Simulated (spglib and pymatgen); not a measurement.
```
CELL_PARAMETERS angstrom
      6.44134     0.00000     0.00000
      0.00000     3.66010     0.00000
      0.00000     0.00000     7.60435
ATOMIC_POSITIONS crystal
  Zr 0.03508 0.25000 0.67234
  Zr 0.96492 0.75000 0.32766
  Zr 0.46492 0.75000 0.17234
  Zr 0.53508 0.25000 0.82766
  Cr 0.13112 0.25000 0.05371
  Cr 0.86888 0.75000 0.94629
  Cr 0.36888 0.75000 0.55371
  Cr 0.63112 0.25000 0.44629
  P  0.26652 0.25000 0.36477
  P  0.73348 0.75000 0.63523
  P  0.23348 0.75000 0.86477
  P  0.76652 0.25000 0.13523
```

Q: Write the same structure as an XYZ file.

A: 
```xyz
12
Lattice="6.4413 0.0000 0.0000 0.0000 3.6601 0.0000 0.0000 0.0000 7.6044" Properties=species:S:1:pos:R:3 pbc="T T T"
Zr     0.2260     0.9150     5.1127
Zr     6.2154     2.7451     2.4916
Zr     2.9947     2.7451     1.3105
Zr     3.4466     0.9150     6.2938
Cr     0.8446     0.9150     0.4084
Cr     5.5968     2.7451     7.1959
Cr     2.3761     2.7451     4.2106
Cr     4.0653     0.9150     3.3937
P      1.7167     0.9150     2.7738
P      4.7246     2.7451     4.8305
P      1.5039     2.7451     6.5760
P      4.9374     0.9150     1.0283
```

Structure: Materials Project mp-1102645, relaxed with DFT. By spglib and pymatgen, symprec 0.01 Å.
